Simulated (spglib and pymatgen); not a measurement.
Tb$_{3}$Co$_{2}$Ge$_{3}$: orthorhombic, a = 4.1591 Å, b = 10.5624 Å, c = 14.0325 Å, α = 90.00°, β = 90.00°, γ = 90.00°.

### Question
Compute d for (2 -1 2) and (3 -2 -1) and their interplanar angle.

### Answer
d(2 -1 2) = 1.959 Å, d(3 -2 -1) = 1.335 Å, angle between normals 22.0°; both lie in the zone [5 8 -1].

### Question
Compute d for (2 3 -1) and (021) and their interplanar angle.

### Answer
d(2 3 -1) = 1.776 Å, d(021) = 4.943 Å, angle between normals 64.7°; both lie in the zone [5 -2 4].

### Question
Give the spacings of the planes (-1 1 1) and (2 -1 2) and the angle between them.

### Answer
d(-1 1 1) = 3.731 Å, d(2 -1 2) = 1.959 Å, angle between normals 146.8°; both lie in the zone [3 4 -1].

The structure is the DFT-relaxed one (GGA, GGA+U or r2SCAN) of Materials Project entry mp-1188989. By spglib and pymatgen, symprec 0.01 Å.
